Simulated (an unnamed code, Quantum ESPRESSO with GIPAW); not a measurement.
# Cs2LiScCl6: from the crystal structure to its NMR spectrum, part 2 of 2

Wanted: NMR shieldings and quadrupolar couplings for each site of Cs2LiScCl6.

Quantum ESPRESSO with GIPAW; PBEsol.

So far. Step 2 (Ground state): It converged in 17 cycles to an estimated accuracy of 4e-12 Ry, on 4 irreducible k-points.

## 3. GIPAW: job nmr (continued)

Level of this step: DFT, PBEsol, plane-wave PAW (pslibrary 1.0.0 recipes), scalar-relativistic, GIPAW shieldings (Quantum ESPRESSO with GIPAW).

The f-sum rule is met to 0.032 of 82.0 (0.04 %). Converged shieldings require that this miss be small, but a small miss does not prove them.

From the symmetric part of each tensor, with principal values σ11 ≤ σ22 ≤ σ33: σ_iso is their mean, the span is σ33 − σ11 and the skew 3(σ_iso − σ22)/span. (gipaw.x prints an anisotropy in another convention.)

| site | atom no. | atoms in cell | σ_iso (ppm) | span (ppm) | skew |
| --- | --- | --- | --- | --- | --- |
| Cs | 1 | 2 | 5484 | 0 | - |
| Sc | 3 | 1 | 428 | 0 | - |
| Cl | 4 | 6 | 604.7 | 314.7 | 1.00 |
| Li | 10 | 1 | 82.99 | 0.00 | - |

The macroscopic shape term is switched off. For a spherical sample the valence susceptibility of this run would add about 9 ppm to every site, a rough estimate, since the susceptibility converges slowly and lacks part of the PAW terms. Differences within the crystal don't depend on it, but shieldings of different compounds can't be compared to better than a few ppm without it.

Cs, Sc and Li sit on cubic site symmetry, where the tensor must be isotropic. An axis of order three or more runs through Cl, so two principal values coincide and the skew is ±1. In this run the largest span is that of Cl (site symmetry 4mm), with principal values 499.8, 499.8 and 814.5 ppm.

## 4. Field gradients

35Cl has a quadrupole moment, which couples to the field gradient and broadens the lines. The gradient is a property of the ground-state density and needs no response; it is taken from a second code that counts the whole PAW charge. C_Q = eQV_zz/h, with Q = -0.08112 barn for 35Cl.

This step: DFT, PBEsol, plane-wave PAW, default files (PAW set soft_2), scalar-relativistic, field gradients (unnamed code), on the same atoms.

Input file input.yaml:

```yaml
crystal:
  lattice:
    - [0.0, 5.205953, 5.205953]
    - [5.205953, 0.0, 5.205953]
    - [5.205953, 5.205953, 0.0]
  atoms:
    - { symbol: Cs, position: [0.25, 0.25, 0.25] }
    - { symbol: Cs, position: [0.75, 0.75, 0.75] }
    - { symbol: Sc, position: [0.0, 0.0, 0.0] }
    - { symbol: Cl, position: [0.7598724149, 0.7598724149, 0.2401275851] }
    - { symbol: Cl, position: [0.7598724149, 0.2401275851, 0.7598724149] }
    - { symbol: Cl, position: [0.2401275851, 0.7598724149, 0.2401275851] }
    - { symbol: Cl, position: [0.2401275851, 0.7598724149, 0.7598724149] }
    - { symbol: Cl, position: [0.2401275851, 0.2401275851, 0.7598724149] }
    - { symbol: Cl, position: [0.7598724149, 0.2401275851, 0.2401275851] }
    - { symbol: Li, position: [0.5, 0.5, 0.5] }
kpoints:
  mp_grid: { grid: [3, 3, 3] }
scf:
  occupations: { method: fixed }
hamiltonian:
  xc: pbesol
output:
  forces: false
  stress: false
  efg:
    quadrupole_moments_barn: { Cs: -0.00343, Sc: -0.22, Cl: -0.08112, Li: -0.0401 }
```

Started as:

```bash
dft run input.yaml --threads 4 --pin off --max-ram 8192MiB --backend cpu --events-out ev --progress --plain --runs-dir out
```

The log of the run:

```text
[... set-up, SCF cycles and energies left out ...]
--- PAW observables at the nuclei: V_zz in 10²¹ V/m², potentials from the cell's mean, atoms counted from 1 ---
  atom   1  Cs V_zz =    -0.000000   η = 0.0000   by run symmetry: forbidden   C_q = +0.0000 MHz
  atom   2  Cs V_zz =    -0.000000   η = 0.0000   by run symmetry: forbidden   C_q = +0.0000 MHz
  atom   3  Sc V_zz =    +0.000000   η = 0.0000   by run symmetry: forbidden   C_q = -0.0000 MHz
  atom   4  Cl V_zz =    +6.859700   η = 0.0000   by run symmetry: allowed   C_q = -13.4551 MHz
  atom   5  Cl V_zz =    +6.859700   η = 0.0000   by run symmetry: allowed   C_q = -13.4551 MHz
  atom   6  Cl V_zz =    +6.859700   η = 0.0000   by run symmetry: allowed   C_q = -13.4551 MHz
  atom   7  Cl V_zz =    +6.859700   η = 0.0000   by run symmetry: allowed   C_q = -13.4551 MHz
  atom   8  Cl V_zz =    +6.859700   η = 0.0000   by run symmetry: allowed   C_q = -13.4551 MHz
  atom   9  Cl V_zz =    +6.859700   η = 0.0000   by run symmetry: allowed   C_q = -13.4551 MHz
  atom  10  Li V_zz =    +0.000000   η = 0.0000   by run symmetry: forbidden   C_q = -0.0000 MHz
[the lines on potentials at the nuclei are left out]
```

Wall time 0.89 s (4 threads of AMD EPYC 9R45, shared host); peak memory 0.72 GiB.

The same from gipaw.x, job efg, which warns that it leaves out the neighbours' augmentation charge. V_zz in 10²¹ V/m²:

| site | unnamed code | gipaw.x | η_Q, first | η_Q, second |
| --- | --- | --- | --- | --- |
| Cl | 6.860 | 6.920 | 0.00 | 0.00 |

Gradients over 0.05 agree within 1 %.

Among nuclei of half-integer spin the second-order effect is largest for 35Cl on Cl (spin 3/2, C_Q -13.46 MHz): at 9.4 T it moves the centre of gravity of the MAS line by -2936 ppm from δ_iso, and by a quarter of that at twice the field, by δ_Q = −(3/40)(C_Q/ν0)²(1 + η²/3)[I(I+1) − 3/4]/[I²(2I−1)²] × 10⁶ ppm with ν0 = 39.3 MHz. A line so broad is out of reach of MAS and is recorded static.

## 5. Sites, surroundings and shifts

A shielding is counted from the bare nucleus and a shift from a reference compound, with the opposite sign. Here the reference is a mean over several measured solids, with the slope held at one.

Shifts follow from reference lines fitted to measured solids with this functional and these files. 7Li: δ = (87.45 − σ), zero at aqueous Li+, fitted to 8 measured values, from Li2CO3, Li2O, Li2S, Li2Si2O5, LiBr, LiCl, LiF and LiPF6, with a scatter of 0.96 ppm r.m.s., with σ taken with the shape term of a sphere (8.9 ppm here). Kinds of site that fitted badly were split off after the misses were seen, so the scatter is that of the points kept.

Covalently bonded atoms count as neighbours within 1.18 times the sum of their radii. Otherwise a cation's neighbours lie within 1.2 times its shortest bond (1.3 for large cations, each anion's radius taken off where they differ), and an anion's are the cations that count it.

| site | atom no. | atoms in cell | surroundings | bonds (Å) | δ_iso (ppm) | C_Q (MHz) | η_Q |
| --- | --- | --- | --- | --- | --- | --- | --- |
| Cs | 1 | 2 | CsCl12 | 3.683 | - | 0.00 | 0.00 |
| Sc | 3 | 1 | ScCl6 | 2.500 | - | 0.00 | 0.00 |
| Cl | 4 | 6 | bound to ScLiCs4 | 2.50 to 3.68 | - | -13.46 | 0.00 |
| Li | 10 | 1 | LiCl6 | 2.706 | -4.45 | 0.000 | 0.00 |

Simulated spectrum, 7Li fast MAS, 9.4 T (155.6 MHz), lines broadened by 0.5 ppm; rigid lattice, with dipolar and J couplings and satellite transitions left out: a single narrow line at -4.45 ppm.

## 6. What came out

```yaml
7li_shift: -4.45 ppm
45sc_shielding_without_shape_term: 428 ppm
35cl_shielding_without_shape_term: 604.7 ppm
35cl_size_of_c_q: 13.46 MHz
133cs_shielding_without_shape_term: 5484 ppm
```

7Li has one site (LiCl6), with isotropic shift -4.45 ppm. No sound run at another cutoff or mesh is at hand, so convergence rests on the f-sum rule and on experience with these files. Spin-orbit coupling is missing, which matters for Cs. The scalar-relativistic files are used with non-relativistic response operators, which weighs most on the heavy atoms' own shieldings. This build of gipaw.x prints that it is not audited and that its numbers are no references by themselves. It also reports spline_ps as false although the input sets it; why was not traced. Without spin-orbit coupling, gradients at and beside the heavy atoms are unsure.

[Banner, clock, file and message-heading lines were taken out of the pw.x and gipaw.x logs.]

[Logs are printed without paths, hosts, clocks, repeated set-up lines and the standing remarks that a program may print on its own settings, such as how far it seeks lower states.]

[Hosts, paths, dates, database ids (printed as entryN), source tags and the programs' standing remarks are cut or masked in the printed files.]

[Where no reference line passes its bar on scatter, no shift is given, so a measured shift of this compound may stand uncompared.]

[This study's Quantum ESPRESSO runs used a patched development version (8.0dev).]
